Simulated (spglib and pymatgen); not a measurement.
# Nd5Si3C in P6₃/mcm

Space group P6₃/mcm (No. 193); a = b = 8.778 Å, c = 6.727 Å, α = β = 90.00°, γ = 120.00°

| atom | site | symmetry | x | y | z |
|---|---|---|---|---|---|
| Nd | 4d | 3.2 | 0.3333 | 0.6667 | 0.0000 |
| Nd | 6g | m2m | 0.2242 | 0.2242 | 0.2500 |
| Si | 6g | m2m | 0.5912 | 0.5912 | 0.2500 |
| C | 2b | -3.m | 0.0000 | 0.0000 | 0.0000 |

Describe the stacking of atomic layers parallel to (100) and the surface mesh of an ideal cut.

Surface mesh 6.727 Å × 8.778 Å, angle 90.0°, area 59.05 Å². The stacking repeats (up to a lateral shift) every 7.602 Å. Layers (atoms within 0.1 Å grouped), per mesh:

```
layer  height (Å)       atoms  gap to next (Å)
-----  ----------  ----------  ---------------
1            0.00         Nd2             0.83
2            0.83         Nd2             0.57
3            1.40         Si2             1.39
4            2.79         Si2             0.57
5            3.36         Nd2             0.83
6            4.19         Nd2             1.70
7            5.90  Nd2 Si2 C2             1.70
```

Coordinates from mp-1189002 of the Materials Project (computed, not measured). (spglib and pymatgen; tolerance 0.01 Å.)
